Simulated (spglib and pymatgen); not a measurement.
# La2Os2I in P6₃/mmc

Space group P6₃/mmc (No. 194); a = 4.3281 Å, b = 4.3281 Å, c = 18.0751 Å, α = 90.00°, β = 90.00°, γ = 120.00°

```json
[
 {"atom": "La", "site": "4e", "symmetry": "3m.", "x": "0.0000", "y": "0.0000", "z": "0.1072"},
 {"atom": "Os", "site": "4f", "symmetry": "3m.", "x": "0.6667", "y": "0.3333", "z": "0.0052"},
 {"atom": "I", "site": "2c", "symmetry": "-6m2", "x": "0.3333", "y": "0.6667", "z": "0.2500"}
]
```

Do the factor-group analysis of the Γ-point phonons.

Point group 6/mmm, 10 atoms in the primitive cell, 30 modes. Γ = 2A1g + 3B1g + 2E1g + 3E2g + 3A2u + 2B2u + 3E1u + 2E2u. Acoustic: A2u + E1u. IR active: 2A2u + 2E1u. Raman active: 2A1g + 2E1g + 3E2g. Silent: 3B1g + 2B2u + 2E2u. (Labels as in phonopy's character tables, standard setting.)

Coordinates from mp-1205536 of the Materials Project (computed, not measured). (spglib and pymatgen; tolerance 0.01 Å.)
